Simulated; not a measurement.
# Se on Pt(111): change of the work function, part 2 of 3

How does Se on the fcc site change the work function of Pt(111) as the layer fills?

Plane-wave DFT, PBE, built-in PAW.

So far, work function, upper face (eV): step 2 (the clean slab) 5.70.

### Step 3. Adsorbate added, k-mesh 6×6×1, coverage 0.25 ML

System of this step: Se/Pt(111). The cell holds 17 atoms: 16 Pt and 1 Se. Cell: a = 5.544 Å, b = 5.544 Å, c = 27.001 Å, α = 90.0°, β = 90.0°, γ = 60.0°. Vacuum lies along c.

The clean slab as it ended is repeated in the plane and the adsorbate is set on one face; the cell's size fixes the coverage, and the k-mesh shrinks with it to keep the sampling density about even. Adsorbate and upper layers relax, since the dipole depends on the height.

input.yaml reads:

```yaml
crystal:
  lattice:
    - [5.5437171645, 1.0e-10, 0.0]
    - [2.7718585822, 4.8009998959, 0.0]
    - [0.0, 0.0, 27.0011193175]
  atoms:
    - { symbol: Pt, position: [0.0, 0.0, 0.3333195152] }
    - { symbol: Pt, position: [0.1666666667, 0.1666666667, 0.4171387461] }
    - { symbol: Pt, position: [0.3333333333, 0.3333333333, 0.5025707419] }
    - { symbol: Pt, position: [0.0, 0.0, 0.5890679313] }
    - { symbol: Pt, position: [0.0, 0.5, 0.3333195152] }
    - { symbol: Pt, position: [0.1666666667, 0.6666666667, 0.4171387461] }
    - { symbol: Pt, position: [0.3333333333, 0.8333333333, 0.5025707419] }
    - { symbol: Pt, position: [0.0, 0.5, 0.5890679313] }
    - { symbol: Pt, position: [0.5, 0.0, 0.3333195152] }
    - { symbol: Pt, position: [0.6666666667, 0.1666666667, 0.4171387461] }
    - { symbol: Pt, position: [0.8333333333, 0.3333333333, 0.5025707419] }
    - { symbol: Pt, position: [0.5, 0.0, 0.5890679313] }
    - { symbol: Pt, position: [0.5, 0.5, 0.3333195152] }
    - { symbol: Pt, position: [0.6666666667, 0.6666666667, 0.4171387461] }
    - { symbol: Pt, position: [0.8333333333, 0.8333333333, 0.5025707419] }
    - { symbol: Pt, position: [0.5, 0.5, 0.5890679313] }
    - { symbol: Se, position: [0.1666666667, 0.1666666667, 0.6666804848] }
kpoints:
  mp_grid: { grid: [6, 6, 1] }
hamiltonian:
  xc: pbe
scf:
  occupations: { method: fermi_dirac, width: 0.1 }
  convergence: { dr2_threshold: 1.0e-08 }
efield:
  axis: 3
  dipole_correction: true
  ramp_position: 0.97
  ramp_width: 0.06
relax:
  f_tol: 0.02
  max_steps: 60
  constraints: [{ sites: [0, 1, 4, 5, 8, 9, 12, 13] }]
output:
  dos: { projected: true, e_range: [-8, 4] }
  write_potential: true
  write_density: true
  volumetric_format: npy
  elf: true
```

On the command line:

```
$ dft run input.yaml --threads 4 --pin off --max-ram 6144MiB --backend cpu --events-out ev --progress --plain --runs-dir out
```

Numbers of over 12 decimals in the logs are rounded to 6 here.

Output:

```text
[...]
Crystal: 17 atoms, lattice volume = 718.645 Å³
Basis set: ecut = 420 eV, 14083 PW (Γ), exchange–correlation on 80×80×384 points (8 copies of the dense FFT grid, shifted against one another)
Bands: 183, of which v1, the nominal top of the filled ones, is band 152 counted from 1 (151 counted from 0)
Symmetry: 6 space group operations
[...]
k-points: 7 of 36 (time reversal used)
[...]
SCF iter   1: F=—  HF=-205834.273460 eV  |F-HF|=—  |Δ(HF+E_count)|=         —  Δρ=6.63e-3  dr2=3.20e0  ethr=1.77e-3  p=0.094 e·Å  D=2.37e-2 V/Å  ΔV_dip=-0.64 eV  dr2_dipole=8.28e-1  V_vac-E_F(+/−)=4.58/5.22 eV  ⟨swp⟩=7.3  Hψ=5256  notcnv=0  defer=80
[...]
SCF iter  13: F=-205834.245877 eV  HF=-205834.245877 eV  |F-HF|=1.60e-9  |Δ(HF+E_count)|=   2.32e-8  Δρ=6.83e-7  dr2=9.87e-9  ethr=3.29e-12  p=0.116 e·Å  D=2.92e-2 V/Å  ΔV_dip=-0.79 eV  dr2_dipole=8.17e-10  V_vac-E_F(+/−)=4.91/5.70 eV  ⟨swp⟩=15.7  Hψ=9184  notcnv=0
SCF 1 converged in 13 iterations: F = -205834.245877 eV  dr2 = 9.87e-9
[...]
relax step   1: F+E_penalty+E_count = -205834.24587661 eV  Δ(F+E_penalty+E_count) = +0.000e0 eV  max|allowed force component| = 2.462e0 eV/Å  Δτ_max = 0.0000 Å  (13 SCF iters, accepted)
[...]
SCF iter  12: F=-205834.744012 eV  HF=-205834.744012 eV  |F-HF|=8.27e-9  |Δ(HF+E_count)|=   6.25e-8  Δρ=5.49e-7  dr2=5.70e-9  ethr=3.29e-12  p=0.154 e·Å  D=3.88e-2 V/Å  ΔV_dip=-1.05 eV  dr2_dipole=3.31e-12  V_vac-E_F(+/−)=4.65/5.69 eV  ⟨swp⟩=15.1  Hψ=9157  notcnv=0
SCF 2 converged in 12 iterations: F = -205834.744012 eV  dr2 = 5.70e-9
[...]
relax step   2: F+E_penalty+E_count = -205834.74401179 eV  Δ(F+E_penalty+E_count) = -4.981e-1 eV  max|allowed force component| = 8.250e-1 eV/Å  Δτ_max = 0.1949 Å  (12 SCF iters, accepted)
SCF iter   1: F=—  HF=-205834.792740 eV  |F-HF|=—  |Δ(HF+E_count)|=         —  Δρ=3.06e-3  dr2=2.73e-1  ethr=1.07e-3  p=0.154 e·Å  D=3.88e-2 V/Å  ΔV_dip=-1.05 eV  dr2_dipole=9.76e-2  V_vac-E_F(+/−)=4.64/5.69 eV  ⟨swp⟩=4.1  Hψ=2582  notcnv=0  defer=92
[...]
SCF iter  11: F=-205834.784511 eV  HF=-205834.784511 eV  |F-HF|=2.16e-8  |Δ(HF+E_count)|=   5.48e-8  Δρ=5.45e-7  dr2=5.83e-9  ethr=3.29e-12  p=0.161 e·Å  D=4.05e-2 V/Å  ΔV_dip=-1.09 eV  dr2_dipole=9.50e-11  V_vac-E_F(+/−)=4.60/5.69 eV  ⟨swp⟩=14.4  Hψ=8892  notcnv=0
SCF 3 converged in 11 iterations: F = -205834.784511 eV  dr2 = 5.83e-9
relax step   3: F+E_penalty+E_count = -205834.78451121 eV  Δ(F+E_penalty+E_count) = -4.050e-2 eV  max|allowed force component| = 2.455e-1 eV/Å  Δτ_max = 0.0822 Å  (11 SCF iters, accepted)
[...]
relax step   4: F+E_penalty+E_count = -205834.78806347 eV  Δ(F+E_penalty+E_count) = -3.552e-3 eV  max|allowed force component| = 3.476e-2 eV/Å  Δτ_max = 0.0304 Å  (10 SCF iters, accepted)
SCF iter   1: F=—  HF=-205834.787583 eV  |F-HF|=—  |Δ(HF+E_count)|=         —  Δρ=5.41e-4  dr2=9.66e-4  ethr=7.66e-6  p=0.160 e·Å  D=4.04e-2 V/Å  ΔV_dip=-1.09 eV  dr2_dipole=7.63e-5  V_vac-E_F(+/−)=4.60/5.69 eV  ⟨swp⟩=2.3  Hψ=2259  notcnv=0  defer=91
[...]
SCF iter   8: F=-205834.788478 eV  HF=-205834.788478 eV  |F-HF|=1.82e-8  |Δ(HF+E_count)|=   4.40e-8  Δρ=7.41e-7  dr2=7.62e-9  ethr=3.29e-12  p=0.160 e·Å  D=4.03e-2 V/Å  ΔV_dip=-1.09 eV  dr2_dipole=6.76e-10  V_vac-E_F(+/−)=4.60/5.69 eV  ⟨swp⟩=11.3  Hψ=9706  notcnv=0
SCF 5 converged in 8 iterations: F = -205834.788478 eV  dr2 = 7.62e-9
relax step   5: F+E_penalty+E_count = -205834.78847832 eV  Δ(F+E_penalty+E_count) = -4.148e-4 eV  max|allowed force component| = 9.241e-3 eV/Å  Δτ_max = 0.0090 Å  (8 SCF iters, accepted)
NSCF: frozen V_eff on 7 k-points
[...]
WARN: The output density's exchange-correlation potential varies sharply where the density is thin. Do not read a vacuum level from v_tot or v_xc, or from such a field of the output density. On a cell that repeats whose density bears no net charge and no dipole along the vacuum's axis use v_es (v_loc + v_h of the components); under efield.dipole_correction with no amplitude use v_es + v_field, which holds any externa [...]
SCF converged after 8 iterations
Free energy (F): -205834.788478 eV
[...]
Internal energy: -205833.941647 eV  (E = F + TS)
E sigma→0 (E₀):  -205834.365062 eV
Entropy (-TS):   -0.846832 eV (-49.814 meV/atom)
Fermi energy:    4.880726 eV
Dipole field:    D = 0.040316 V/Å  (p = 0.160116 e·Å, saw-weighted, corrected)
Work function:   Φ+ = 4.6020 eV   Φ− = 5.6906 eV
[...]
--- Forces (eV/Å), atoms counted from 1 ---
  atom   1  Pt     0.00565188     0.00326312    -0.46109709
  atom   2  Pt    -0.00000000    -0.00000000     0.52120620
  atom   3  Pt     0.00148336     0.00085642    -0.00341361
  atom   4  Pt    -0.00188353    -0.00108746     0.00639357
  atom   5  Pt     0.00000000    -0.00652623    -0.46109709
  atom   6  Pt    -0.06337653     0.03659046     0.52040669
  atom   7  Pt     0.00000000    -0.00171283    -0.00341361
  atom   8  Pt    -0.00000000     0.00217492     0.00639357
  atom   9  Pt    -0.00565188     0.00326312    -0.46109709
  atom  10  Pt     0.00000000    -0.07318091     0.52040669
  atom  11  Pt    -0.00148336     0.00085642    -0.00341361
  atom  12  Pt     0.00188353    -0.00108746     0.00639357
  atom  13  Pt     0.00000000     0.00000000    -0.70268150
  atom  14  Pt     0.06337653     0.03659046     0.52040669
  atom  15  Pt    -0.00000000    -0.00000000    -0.00114465
  atom  16  Pt     0.00000000    -0.00000000    -0.00924127
  atom  17  Se     0.00000000     0.00000000     0.00498440
  max |Σ_I F_I| component: 8.17e-6 eV/Å
--- Band table (eV; the first three rows and the last of 7) ---
  k-point 0: bands = [... 148 lower, 5.0915, 5.1549, 5.1549, 5.2278, 5.2278, 5.2427, 5.4768, 5.4906, ... 27 higher]
  k-point 1: bands = [... 148 lower, 4.8436, 4.9300, 4.9437, 4.9748, 5.1046, 5.1119, 5.1931, 5.2798, ... 27 higher]
  k-point 2: bands = [... 148 lower, 4.4526, 4.6432, 4.7678, 4.7938, 4.8783, 4.8979, 5.1217, 5.1534, ... 27 higher]
  k-point 6: bands = [... 148 lower, 4.4269, 4.4642, 4.4750, 4.4752, 4.5211, 4.5300, 4.5640, 4.6091, ... 27 higher]
--- Relaxed structure (5 steps of the walk, 5 accepted, 0 SCFs on fresh bases) ---
  F+E_penalty+E_count = -205834.78847832 eV   max|allowed force component| = 9.241e-3 eV/Å
  atoms:
    - { symbol: Pt, position: [-1.7959490104491825e-17, -1.7959490104491818e-17, 0.3333195152] }
    - { symbol: Pt, position: [0.166667, 0.166667, 0.4171387461] }
    - { symbol: Pt, position: [0.332915, 0.332915, 0.502458] }
    - { symbol: Pt, position: [-0.00521063, -0.00521063, 0.591975] }
    - { symbol: Pt, position: [8.326672684688674e-17, 0.500000, 0.3333195152] }
    - { symbol: Pt, position: [0.166667, 0.666667, 0.4171387461] }
    - { symbol: Pt, position: [0.332915, 0.834170, 0.502458] }
    - { symbol: Pt, position: [-0.00521063, 0.510421, 0.591975] }
    - { symbol: Pt, position: [0.5, -1.7959490104895715e-17, 0.3333195152] }
    - { symbol: Pt, position: [0.666667, 0.166667, 0.4171387461] }
    - { symbol: Pt, position: [0.834170, 0.332915, 0.502458] }
    - { symbol: Pt, position: [0.510421, -0.00521063, 0.591975] }
    - { symbol: Pt, position: [0.5, 0.500000, 0.3333195152] }
    - { symbol: Pt, position: [0.666667, 0.666667, 0.4171387461] }
    - { symbol: Pt, position: [0.833333, 0.833333, 0.506386] }
    - { symbol: Pt, position: [0.5, 0.500000, 0.587280] }
    - { symbol: Se, position: [0.166667, 0.166667, 0.657258] }
```

It took 2.1 min on 4 threads of Arm Neoverse V2, shared host; peak memory 3.1 GiB; 8.5 min of CPU time.

Step by step:

| step | energy less that of the first step (eV) | largest force component (eV/Å) |
| --- | --- | --- |
| 1 | 0.0000 | 2.4621 |
| 2 | -0.4981 | 0.8250 |
| 3 | -0.5386 | 0.2455 |
| 4 | -0.5422 | 0.0348 |
| 5 | -0.5426 | 0.0092 |

Forces are held to the 6 operations that the run works with; a distortion that breaks them can't arise in this run.

The atoms that moved most (Å):

| atom | dx | dy | dz | length |
| --- | --- | --- | --- | --- |
| Se17 | 0.000 | 0.000 | -0.254 | 0.254 |
| Pt15 | 0.000 | 0.000 | 0.103 | 0.103 |
| Pt4 | -0.043 | -0.025 | 0.078 | 0.093 |
| Pt12 | 0.043 | -0.025 | 0.078 | 0.093 |
| Pt8 | 0.000 | 0.050 | 0.078 | 0.093 |
| Pt16 | 0.000 | 0.000 | -0.048 | 0.048 |
| Pt11 | 0.003 | -0.002 | -0.003 | 0.005 |
| Pt3 | -0.003 | -0.002 | -0.003 | 0.005 |

The relaxed structure:

```xyz
17
Lattice="5.5437 0.0000 0.0000 2.7719 4.8010 0.0000 0.0000 0.0000 27.0011" Properties=species:S:1:pos:R:3
Pt    0.0000    0.0000    9.0000
Pt    1.3859    0.8002   11.2632
Pt    2.7684    1.5983   13.5669
Pt   -0.0433   -0.0250   15.9840
Pt    1.3859    2.4005    9.0000
Pt    2.7719    3.2007   11.2632
Pt    4.1578    4.0048   13.5669
Pt    1.3859    2.4505   15.9840
Pt    2.7719    0.0000    9.0000
Pt    4.1578    0.8002   11.2632
Pt    5.5472    1.5983   13.5669
Pt    2.8152   -0.0250   15.9840
Pt    4.1578    2.4005    9.0000
Pt    5.5437    3.2007   11.2632
Pt    6.9296    4.0008   13.6730
Pt    4.1578    2.4005   15.8572
Se    1.3859    0.8002   17.7467
```

This step gave:

| Property | Result |
| --- | --- |
| energy at zero smearing | -205834.3651 eV |
| work function, upper face | 4.602 eV |
| work function, lower face | 5.691 eV |
| dipole along the normal | 0.1601 e·Å |
| step between the vacuum levels | -1.089 eV |

Running mean over 2.263 Å of the planar mean; the ramp of the sawtooth is left out. Table of electron's electrostatic potential energy less the Fermi level by z:

| z (Å) | electron's electrostatic potential energy less the Fermi level (eV) |
| --- | --- |
| 4 | 5.69 |
| 5 | 5.69 |
| 6 | 5.63 |
| 7 | 4.61 |
| 8 | -4.96 |
| 9 | -11.6 |
| 10 | -12.0 |
| 11 | -12.2 |
| 12 | -11.6 |
| 13 | -11.7 |
| 14 | -11.8 |
| 15 | -11.1 |
| 16 | -12.1 |
| 17 | -6.56 |
| 18 | 1.71 |
| 19 | 3.52 |
| 20 | 4.51 |
| 21 | 4.60 |
| 22 | 4.60 |
| 23 | 4.60 |

The density of states has structure finer than the step of the table below, so its rows give means over 0.25 eV, whole bins alone (the curve runs from -8 to 1.98 eV). Peaks (eV: height): -6.950: 51.5, -4.600: 58.2, -3.820: 47.6, -3.220: 52.7, -3.130: 46.5, -2.380: 51.3, -0.450: 63.2.

Table of density of states by energy, zero at the Fermi level; means over each step:

energy (eV), density of states (states/eV a cell) and a bar:
```
    -7.75        2.2 
    -7.50        2.8 #
    -7.25        3.1 #
    -7.00       10.8 ########
    -6.75        5.8 ###
    -6.50       14.4 ###########
    -6.25       17.4 ##############
    -6.00       19.1 ###############
    -5.75       23.6 ####################
    -5.50       20.3 ################
    -5.25       19.8 ################
    -5.00       18.6 ###############
    -4.75       18.2 ###############
    -4.50       26.3 ######################
    -4.25       23.2 ###################
    -4.00       24.1 ####################
    -3.75       29.7 #########################
    -3.50       27.9 #######################
    -3.25       35.1 ##############################
    -3.00       33.4 ############################
    -2.75       21.1 #################
    -2.50       21.2 #################
    -2.25       24.0 ####################
    -2.00       23.7 ####################
    -1.75       23.5 ###################
    -1.50       24.5 ####################
    -1.25       26.6 ######################
    -1.00       24.2 ####################
    -0.75       21.6 ##################
    -0.50       27.8 #######################
    -0.25       28.1 ########################
     0.00       27.4 #######################
     0.25       19.7 ################
     0.50       11.2 ########
     0.75        5.5 ###
     1.00        5.1 ###
     1.25        3.8 #
     1.50        4.7 ##
     1.75        5.8 ###
```

Projected DOS per atom over height of the atomic layer and energy from the Fermi level. Layers: Pt4 Pt4 Pt4 Pt4 Se from below.

Values in states/eV, 22 rows by 5 columns, each cell a mean:
```
0.25 0.26 0.30 0.29 0.39
0.23 0.16 0.16 0.24 0.39
0.40 0.29 0.24 0.23 0.41
0.77 0.73 0.81 0.89 1.11
1.76 2.04 1.69 1.20 0.58
1.89 1.48 1.33 1.09 0.32
1.62 1.34 1.21 1.50 0.41
1.79 1.14 1.45 1.72 0.37
1.66 0.94 1.50 1.50 0.54
1.59 1.21 1.22 1.64 0.45
1.96 1.22 1.25 1.44 0.55
2.48 1.92 1.83 1.91 0.55
1.50 1.72 1.63 1.75 0.48
1.03 1.43 1.76 1.45 0.91
1.09 1.16 1.49 1.43 1.17
0.86 1.16 0.92 1.53 0.92
1.15 1.65 1.31 0.94 0.65
0.89 1.58 1.44 1.10 0.77
0.51 1.16 1.16 0.91 0.53
0.29 0.52 0.46 0.39 0.30
0.11 0.20 0.24 0.23 0.17
0.09 0.18 0.18 0.13 0.09
```
Columns: height of the atomic layer (Å) from 9 to 17.7 (not evenly spaced); rows upwards: energy from the Fermi level (eV) from -7.96 to 1.95.

ELF in the ca plane at fractional y = 0.167, with atoms of Pt and Se within 0.2 Å of it. It is the smooth field of the valence electrons, not physical close to the nuclei.

Ten even steps from '0' (0.00) to '9' (0.87), each cell a mean:
```
44322233222344432234433567765310000000000000
44322233222344432234443333332100000000000000
33322345432333322233333211000000000000000000
32223577632223221223332110000000000000000000
32223677742222211123332100000000000000000000
32223677642222221123332110000000000000000000
33223466532223322223332210000000000000000000
44322233322344322234443222211000000000000000
44422233222345432234443455553200000000000000
44322233322344322233334678886420000000000000
33223466532233322222235778998631000000000000
32223677642222221122246635999741000000000000
32223677742222211122246524899741000000000000
32223577642222221122236767999731000000000000
33322344432233322223335788997520000000000000
```
Columns run along c (16.0 Å, from fractional 0.33 to 0.92 of the cell), rows up along a (5.5 Å). Atoms in or near the plane, at fractional coordinates: Pt at (0.42, 0.17), Pt at (0.42, 0.67), Se at (0.66, 0.17).

Valence density in the ca plane at fractional y = 0.167, with atoms of Pt and Se within 0.2 Å of it. It is the smooth field of the valence electrons, not physical close to the nuclei.

Values in e/Å³, 8 rows by 16 columns, each cell a mean:
```
 2  0  0  0  1  1  1  1  0  0  0  0  0  0  0  0
 1  0  3  1  1  0  0  1  0  0  0  0  0  0  0  0
 0  1  9  2  0  0  0  0  0  0  0  0  0  0  0  0
 1  1  4  1  1  0  0  1  0  0  0  0  0  0  0  0
 2  0  0  0  1  1  1  1  0  0  0  0  0  0  0  0
 1  0  3  1  1  0  0  1  1  1  0  0  0  0  0  0
 0  1  9  2  0  0  0  0  8 11  0  0  0  0  0  0
 1  1  4  1  1  0  0  1  2  2  0  0  0  0  0  0
```
Columns run along c (16.0 Å, from fractional 0.33 to 0.92 of the cell), rows up along a (5.5 Å). Atoms in or near the plane, at fractional coordinates: Pt at (0.42, 0.17), Pt at (0.42, 0.67), Se at (0.66, 0.17).

Electrostatic potential energy in the ca plane at fractional y = 0.167, with atoms of Pt and Se within 0.2 Å of it. With pseudopotentials it is smooth inside the atoms' cores, unlike the true potential.

Ten even steps from '0' (-47 eV) to '9' (10 eV), each cell a mean:
```
44689988899853579874468888999999999999999999
44689988899853579874468999999999999999999999
67888743689876789987689999999999999999999999
88997200168988899998899999999999999999999999
99996000048999999999999999999999999999999999
99997100048999999999999999999999999999999999
77898511379887899987789999999999999999999999
55789877899865689875578999999999999999999999
33689988999743579874468999999999999999999999
55789876789864689986678877899999999999999999
88898511378887899998887555689999999999999999
99997100048999999999986577579999999999999999
99996000048999999999986677679999999999999999
88897200168988899998887566579999999999999999
66888744689876789987778766799999999999999999
```
Columns run along c (16.0 Å, from fractional 0.33 to 0.92 of the cell; values clipped at the 3rd and 97th percentile), rows up along a (5.5 Å). Atoms in or near the plane, at fractional coordinates: Pt at (0.42, 0.17), Pt at (0.42, 0.67), Se at (0.66, 0.17).

The relaxation took 5 steps and lowered the energy by 0.54 eV; the largest force on the free atoms ends at 0.0092 eV/Å.

By hand: a sheet of dipoles makes a step −p/(ε₀A) in the electron's potential. With e/ε₀ = 180.95 V·Å, p = 0.1601 e·Å and A = 26.62 Å², that is −180.95 × (0.1601) / 26.62 = -1.089 eV, and the two vacuum levels of the run differ by -1.089 eV.

The covered face has 4.60 eV, -1.10 eV against the clean one; the bare back face has moved by +0.02 eV, a measure of how thin the slab is.

(Continued in part 3 of 3.)

[Logs are printed without paths, hosts, clocks, repeated set-up lines and the standing remarks that a program may print on its own settings, such as how far it seeks lower states.]

[Hosts, paths, dates, database ids (printed as entryN), source tags and the programs' standing remarks are cut or masked in the printed files.]

[Maps of the electrostatic potential energy from the program leave out the sawtooth potential of an applied field or a dipole correction, so their vacuum need not be flat; planar profiles and work functions include it.]
